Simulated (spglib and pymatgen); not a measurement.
## HfTiFe₄: one structure

A powder of HfTiFe₄ is trigonal.

Simulated powder pattern, Co Kα, λ = 1.79026 Å (kinematic, ideal powder, no thermal factors, no anomalous dispersion; the 18 strongest lines at most, above 1 %, up to 2θ = 90°):

```csv
2θ (°),I/Imax (%)
13.00,72
27.80,28
36.13,38
43.06,58
45.17,29
47.19,98
50.14,15
51.09,100
52.03,73
53.85,8.7
57.43,11
59.99,18
74.40,12
76.66,8.5
78.94,10
81.91,39
84.87,23
90.00,30
```

Task: What lattice and cell parameters give these lines?

Result: Centring P, a = 4.8782 Å, b = 4.8782 Å, c = 7.9067 Å, α = 90.00°, β = 90.00°, γ = 120.00°. Lines: 13.00° (0001), 27.80° (1 0 -1 1)+(0 1 -1 1), 36.13° (1 0 -1 2)+(0 1 -1 2), 43.06° (1 1 -2 0), 45.17° (1 1 -2 1), 47.19° (1 0 -1 3)+(0 1 -1 3), 50.14° (2 0 -2 0), 51.09° (1 1 -2 2), 52.03° (0 2 -2 1)+(2 0 -2 1), 53.85° (0004), 57.43° (2 0 -2 2)+(0 2 -2 2), 59.99° (0 1 -1 4)+(1 0 -1 4), 74.40° (2 1 -3 2)+(1 2 -3 2), 76.66° (0 2 -2 4)+(2 0 -2 4), 78.94° (3 0 -3 0), 81.91° (2 1 -3 3)+(1 2 -3 3), 84.87° (3 0 -3 2)+(0 3 -3 2), 90.00° (2 0 -2 5)+(0 2 -2 5). The structure behind the pattern has space group P-3m1 (No. 164); the lines alone need not fix it.

Coordinates from mp-1224401 of the Materials Project (computed, not measured). By spglib and pymatgen, symprec 0.01 Å.
